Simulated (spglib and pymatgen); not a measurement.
Simulated powder pattern, Cu Kα1, λ = 1.54056 Å (kinematic, ideal powder, no thermal factors, no anomalous dispersion; the 14 strongest lines at most, above 1 %, up to 2θ = 90°):

```
2θ (°)  I/Imax (%)
------  ----------
10.90           45
18.99           46
19.13           25
22.13           25
24.76           24
31.30           50
31.31          100
31.38           99
31.71           48
44.68           28
45.15           54
55.56           22
56.19           23
56.31           24
```

Q: Which structure gives this pattern?
A) NaLaMgWO6, C2/m (No. 12), a = 7.8840 Å, b = 7.9691 Å, c = 7.9584 Å, α = γ = 90.00°, β = 90.07°
B) NaNdMnWO6, P2₁ (No. 4), a = 5.5846 Å, b = 5.7058 Å, c = 8.0714 Å, α = γ = 90.00°, β = 90.10°
C) NaLaMgWO6, P4/nmm, origin choice 1 (No. 129), a = b = 5.6035 Å, c = 8.0198 Å, α = β = γ = 90.00°
D) NaLaMnWO6, P2₁ (No. 4), a = 5.6394 Å, b = 5.7111 Å, c = 8.1067 Å, α = γ = 90.00°, β = 90.17°

A: D, NaLaMnWO6, P2₁ (No. 4), a = 5.6394 Å, b = 5.7111 Å, c = 8.1067 Å, α = γ = 90.00°, β = 90.17°

Other candidates: NaNdMnWO6, DFT-relaxed, Materials Project mp-20156; NaLaMgWO6, DFT-relaxed, Materials Project mp-556619; NaLaMgWO6, DFT-relaxed, Materials Project mp-558194.

Structure: Materials Project mp-22748, relaxed with DFT. Worked out with spglib and pymatgen to 0.01 Å.
